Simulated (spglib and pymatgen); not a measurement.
Space group P6₃/mmc (No. 194); a = b = 4.032 Å, c = 16.720 Å, α = β = 90.00°, γ = 120.00°

```
atom  site  symmetry       x       y       z
----  ----  --------  ------  ------  ------
Y       2c      -6m2  0.3333  0.6667  0.2500
Y       2a      -3m.  0.0000  0.0000  0.0000
S       4f       3m.  0.3333  0.6667  0.0861
F       2d      -6m2  0.6667  0.3333  0.2500
F       2b      -6m2  0.0000  0.0000  0.2500
```

What layers does a cut along (001) meet, and what is the surface unit cell?

Surface mesh 4.032 Å × 4.032 Å, angle 120.0°, area 14.08 Å². The stacking repeats (up to a lateral shift) every 16.720 Å. Layers (atoms within 0.1 Å grouped), per mesh:

```
layer  height (Å)  atoms  gap to next (Å)
-----  ----------  -----  ---------------
1            0.00   F2 Y             2.74
2            2.74      S             1.44
3            4.18      Y             1.44
4            5.62      S             2.74
5            8.36   F2 Y             2.74
6           11.10      S             1.44
7           12.54      Y             1.44
8           13.98      S             2.74
```

Structure: Materials Project mp-3632, relaxed with DFT. Worked out with spglib and pymatgen to 0.01 Å.
